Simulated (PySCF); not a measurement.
Computed shifts of a molecule C3H6O2Si, PBE/pcSseg-1 (PySCF), GIAO, gas phase, atoms alike by connectivity averaged where their shifts nearly agree, in ppm (number of nuclei): ¹³C: 243.4 (1), 114.5 (1), 22.3 (1). ²⁹Si: 25.4 (1). ¹H: 6.67 (2), 5.60 (1), 1.62 (3). References: ¹³C against TMS (σ = 182.0 ppm); ¹⁷O against H2O (σ = 334.3 ppm); ²⁹Si against TMS (σ = 335.4 ppm); ¹H against TMS (σ = 31.49 ppm), references at their B3LYP-D3(BJ)/def2-TZVP geometries, non-relativistic. Geometry: PBE0-D3(BJ)/def2-SVP. The values are those of a single conformer.

Q: Which structure fits?
(A) O=C[C@H]1CO[SiH2]1
(B) O=C[C@H]1OC[SiH2]1
(C) O=C1COC[SiH2]1
(D) C[C@H]1O[SiH2]C1=O

A: D, C[C@H]1O[SiH2]C1=O
